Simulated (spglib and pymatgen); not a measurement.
Space group I4/mmm (No. 139); a = b = 4.2658 Å, c = 19.9466 Å, α = β = γ = 90.00°

```csv
atom,site,symmetry,x,y,z
Ba,4e,4mm,0.0000,0.0000,0.3297
Fe,4c,mmm.,0.0000,0.5000,0.0000
Se,4e,4mm,0.0000,0.0000,0.0904
O,2b,4/mmm,0.0000,0.0000,0.5000
F,4d,-4m2,0.0000,0.5000,0.2500
```

All O atoms are moved by 0.15 Å along [110], the rest is kept.

### Question
Give the symmetry of the changed crystal and its independent sites.

### Answer
Orthorhombic, point group mm2 (order 4, from 16), Pearson symbol oF36. (No energy is implied.) Sites in one of the equivalent settings:

Space group Fmm2 (No. 42); a = c = 6.033 Å, b = 19.947 Å, α = β = γ = 90.00°

| atom | site | symmetry | x | y | z |
|---|---|---|---|---|---|
| Ba | 8c | m.. | 0.0000 | 0.3297 | 0.0000 |
| Fe | 8d | .m. | 0.2500 | 0.0000 | 0.2500 |
| Se | 8c | m.. | 0.0000 | 0.0904 | 0.0000 |
| O | 4a | mm2 | 0.0000 | 0.0000 | 0.5249 |
| F | 8b | ..2 | 0.2500 | 0.2500 | 0.2500 |

Coordinates from mp-549058 of the Materials Project (computed, not measured). (spglib and pymatgen; tolerance 0.01 Å.)
